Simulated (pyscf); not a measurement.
Structures and frequencies: ωB97X-D3(BJ)/def2-SVP in PySCF.

Question: Estimate the classical barrier height and the reaction energy of H₃C–O–SiH₃ (SMILES CO[SiH3]) + HO–SnH₃ (SMILES [OH][SnH3]) → H₃Si–O–SnH₃ (SMILES [SiH3][O][SnH3]) + H₃C–OH (SMILES CO) at B3LYP-D3(BJ)/def2-TZVP. The step runs on the singlet surface, breaks O–Si, H–O and forms O–Si, H–O; take the separated reactants as zero.

Answer: ΔE‡ = 0.73 eV, ΔE = -0.17 eV. ωB97M-D3(BJ)/def2-TZVP gives 0.72 eV and -0.17 eV. Zero-point energy shifts the barrier by 0.00 eV. It is a four-centre exchange, with an imaginary mode of 685i cm⁻¹. On the reactant side the descent ends in a complex (not fully relaxed), 0.21 eV under the separated species and 0.87 eV under the saddle at ωB97X-D3(BJ)/def2-TZVP. On the product side the descent ends in a complex, 0.24 eV under the separated species and 1.12 eV under the saddle at ωB97X-D3(BJ)/def2-TZVP. H₃C–O–SiH₃ lies 1.03 eV over its isomer H₃C–SiH₂–OH (electronic energy, ωB97M-D3(BJ)/def2-TZVP). One saddle was located; it need not be the lowest between these sides. Elements past Kr carry the def2 core potentials, without spin-orbit coupling.
